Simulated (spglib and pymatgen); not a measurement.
Simulated powder pattern, Cu Kα1, λ = 1.54056 Å (kinematic, ideal powder, no thermal factors, no anomalous dispersion; the 14 strongest lines at most, above 1 %, up to 2θ = 90°):

```json
[
 {"2θ (°)": "27.31", "I/Imax (%)": "100"},
 {"2θ (°)": "34.80", "I/Imax (%)": "78"},
 {"2θ (°)": "37.06", "I/Imax (%)": "21"},
 {"2θ (°)": "42.87", "I/Imax (%)": "91"},
 {"2θ (°)": "44.85", "I/Imax (%)": "45"},
 {"2θ (°)": "51.58", "I/Imax (%)": "17"},
 {"2θ (°)": "56.35", "I/Imax (%)": "19"},
 {"2θ (°)": "57.93", "I/Imax (%)": "33"},
 {"2θ (°)": "63.77", "I/Imax (%)": "15"},
 {"2θ (°)": "69.24", "I/Imax (%)": "14"},
 {"2θ (°)": "69.52", "I/Imax (%)": "14"},
 {"2θ (°)": "73.32", "I/Imax (%)": "17"},
 {"2θ (°)": "78.53", "I/Imax (%)": "15"},
 {"2θ (°)": "79.93", "I/Imax (%)": "15"}
]
```

**Question.** Which structure gives this pattern?
A. Sr(ZnAs)2, P-3m1 (No. 164), a = b = 4.2159 Å, c = 7.2710 Å, α = β = 90.00°, γ = 120.00°
B. NaZn4As3, R-3m, hexagonal axes (No. 166), a = b = 4.1991 Å, c = 32.8865 Å, α = β = 90.00°, γ = 120.00°
C. Sr(ZnGe)2, I4/mmm (No. 139), a = b = 4.3899 Å, c = 10.5250 Å, α = β = γ = 90.00°
D. Ba(ZnAs)2, I4/mmm (No. 139), a = b = 4.1076 Å, c = 13.6220 Å, α = β = γ = 90.00°

**Answer.** A, Sr(ZnAs)2, P-3m1 (No. 164), a = b = 4.2159 Å, c = 7.2710 Å, α = β = 90.00°, γ = 120.00°

Other candidates: NaZn4As3, DFT-relaxed, Materials Project mp-1078703; Ba(ZnAs)2, DFT-relaxed, Materials Project mp-570198; Sr(ZnGe)2, DFT-relaxed, Materials Project mp-7363.

The structure is the DFT-relaxed one (GGA, GGA+U or r2SCAN) of Materials Project entry mp-7770. Worked out with spglib and pymatgen to 0.01 Å.
